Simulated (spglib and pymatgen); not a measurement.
Space group P-3m1 (No. 164); a = 10.7358 Å, b = 10.7358 Å, c = 5.8213 Å, α = 90.00°, β = 90.00°, γ = 120.00°

```tsv
atom	site	symmetry	x	y	z
W	2d	3m.	0.3333	0.6667	0.4703
W	1a	-3m.	0.0000	0.0000	0.0000
Cl	6i	.m.	0.4652	0.2326	0.3021
Cl	6i	.m.	0.1008	0.2016	0.2271
Cl	6i	.m.	0.1320	0.5660	0.2425
```

Problem. What layers does a cut along (110) meet, and what is the surface unit cell?

Solution. Surface mesh 5.821 Å × 18.595 Å, angle 90.0°, area 108.25 Å². The stacking repeats (up to a lateral shift) every 5.368 Å. Layers (atoms within 0.1 Å grouped), per mesh:

```json
[
 {"layer": "1", "height (Å)": "0.00", "atoms": "Cl6", "gap to next (Å)": "1.62"},
 {"layer": "2", "height (Å)": "1.62", "atoms": "Cl6 W3", "gap to next (Å)": "1.62"},
 {"layer": "3", "height (Å)": "3.25", "atoms": "Cl6", "gap to next (Å)": "2.12"}
]
```

The structure is the DFT-relaxed one (GGA, GGA+U or r2SCAN) of Materials Project entry mp-23178. Analysis: spglib and pymatgen, 0.01 Å.
